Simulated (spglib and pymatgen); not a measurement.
## Ba$_{2}$TaTlO$_{6}$ structure problem

```
CELL_PARAMETERS angstrom
      0.00000     4.26484     4.26484
      4.26484     0.00000     4.26484
      4.26484     4.26484     0.00000
ATOMIC_POSITIONS crystal
  Ba 0.25000 0.25000 0.25000
  Ba 0.75000 0.75000 0.75000
  Ta 0.00000 0.00000 0.00000
  Tl 0.50000 0.50000 0.50000
  O  0.76542 0.23458 0.23458
  O  0.23458 0.76542 0.76542
  O  0.23458 0.76542 0.23458
  O  0.76542 0.23458 0.76542
  O  0.23458 0.23458 0.76542
  O  0.76542 0.76542 0.23458
```

Problem. Convert this structure to an XYZ file.

Solution. 
```xyz
10
Lattice="0.0000 4.2648 4.2648 4.2648 0.0000 4.2648 4.2648 4.2648 0.0000" Properties=species:S:1:pos:R:3 pbc="T T T"
Ba     2.1324     2.1324     2.1324
Ba     6.3973     6.3973     6.3973
Ta     0.0000     0.0000     0.0000
Tl     4.2648     4.2648     4.2648
O      2.0009     4.2648     4.2648
O      6.5288     4.2648     4.2648
O      4.2648     2.0009     4.2648
O      4.2648     6.5288     4.2648
O      4.2648     4.2648     2.0009
O      4.2648     4.2648     6.5288
```

Structure: Materials Project mp-1205650, relaxed with DFT. (spglib and pymatgen; tolerance 0.01 Å.)
